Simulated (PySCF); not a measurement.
Gas-phase reaction: 2 GaF₃ + 3 Br₂ ⇌ 2 GaBr₃ + 6 F

Energies from PySCF, thermal terms from the rigid-rotor harmonic-oscillator model, ideal gas at 1 bar. † marks an energy on the PBE0/def2-TZVP geometry and frequencies; other levels use their own. 6-31G* has spherical d functions here. Open shells (unrestricted): F (multiplicity 2); the rest are closed-shell singlets. Spin-orbit splitting is ignored; it lowers the true energy and changes the entropy of F. Br, Ga: all electrons, no relativistic terms.

HF/6-31G* gives ΔH°(298 K) = 653 kJ.

### Question
What do BLYP/def2-TZVP†, HF/def2-TZVP†, PBE0/def2-TZVP give?

### Answer
BLYP/def2-TZVP†: 1631 kJ; HF/def2-TZVP†: 696 kJ; PBE0/def2-TZVP: 1451 kJ. For scale, ΔH°(298 K) is 653 kJ at this level, 1500 kJ at ωB97M-V/def2-TZVP†, and runs from 653 to 1985 kJ over the 20 levels computed († marks an energy on the PBE0/def2-TZVP geometry).
